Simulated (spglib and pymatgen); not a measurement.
**KNb$_{2}$Cl$_{11}$ in P-1**

```cif
data_Cl22K2Nb4
_chemical_formula_sum 'K2 Nb4 Cl22'
_space_group_name_H-M_alt 'P-1'
_space_group_IT_number 2
_space_group_name_Hall '-P 1'
_cell_length_a 6.91966
_cell_length_b 6.98671
_cell_length_c 17.29160
_cell_angle_alpha 79.380
_cell_angle_beta 79.290
_cell_angle_gamma 87.561
loop_
_atom_site_label
_atom_site_type_symbol
_atom_site_symmetry_multiplicity
_atom_site_Wyckoff_symbol
_atom_site_fract_x
_atom_site_fract_y
_atom_site_fract_z
_atom_site_occupancy
K1 K 2 i 0.25260 0.25140 0.49590 1
Nb1 Nb 2 i 0.32360 0.82190 0.34090 1
Nb2 Nb 2 i 0.82760 0.32620 0.08910 1
Cl1 Cl 2 i 0.74790 0.22340 0.50920 1
Cl2 Cl 2 i 0.58130 0.02640 0.34850 1
Cl3 Cl 2 i 0.54030 0.54900 0.35660 1
Cl4 Cl 2 i 0.38610 0.85860 0.20420 1
Cl5 Cl 2 i 0.05770 0.60340 0.35760 1
Cl6 Cl 2 i 0.10190 0.08780 0.34180 1
Cl7 Cl 2 i 0.89860 0.02170 0.15110 1
Cl8 Cl 2 i 0.51720 0.37760 0.15370 1
Cl9 Cl 2 i 0.28150 0.78560 0.01390 1
Cl10 Cl 2 i 0.02520 0.51960 0.82870 1
Cl11 Cl 2 i 0.82710 0.66530 0.00040 1
```

Q: How many optical modes are there at Γ, of which symmetry, and which show in IR and Raman spectra?

A: Point group -1, 28 atoms in the primitive cell, 84 modes. Γ = 42Ag + 42Au. Acoustic: 3Au. IR active: 39Au. Raman active: 42Ag. Silent: none. (Labels as in phonopy's character tables, standard setting.)

The structure is the DFT-relaxed one (GGA, GGA+U or r2SCAN) of Materials Project entry mp-1192824. By spglib and pymatgen, symprec 0.01 Å.
